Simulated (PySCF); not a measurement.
Gas-phase reaction: 2 GeH2 + 3 F2 → 2 GeHF3 + H2

Computed with PySCF and rigid-rotor harmonic-oscillator thermochemistry at 1 bar. † marks an energy on the PBE0/def2-TZVP geometry and frequencies; other levels use their own. MP2 freezes the core. 6-31G* has spherical d functions here. All species are closed-shell singlets. B3LYP is the form with VWN-RPA correlation. Ge: all electrons, no relativistic terms. GeH2, GeHF3: computed as isolated molecules; such fragments, hydroxides, amides, oligomers or adducts are transient or little studied in the gas. MP2 isn't extrapolated to the basis-set limit.

```csv
level,"ΔH°(298 K), kJ"
B3LYP/def2-TZVP†,(withheld)
BLYP/def2-TZVP†,-2120
HF/6-31G*,(withheld)
MP2/def2-TZVPP†,-2439
PBE/def2-SVP,(withheld)
PBE/def2-TZVP†,-2162
PBE0/def2-QZVP†,-2275
PBE0/def2-SVP†,-2218
r2SCAN/def2-TZVP†,-2304
ωB97M-V/def2-TZVP†,-2268
ωB97X-V/def2-TZVP†,(withheld)
```

Task: Fill in the missing entries.

Result: 
- B3LYP/def2-TZVP†, ΔH°(298 K), kJ: -2217
- HF/6-31G*, ΔH°(298 K), kJ: -2318
- PBE/def2-SVP, ΔH°(298 K), kJ: -2130
- ωB97X-V/def2-TZVP†, ΔH°(298 K), kJ: -2292
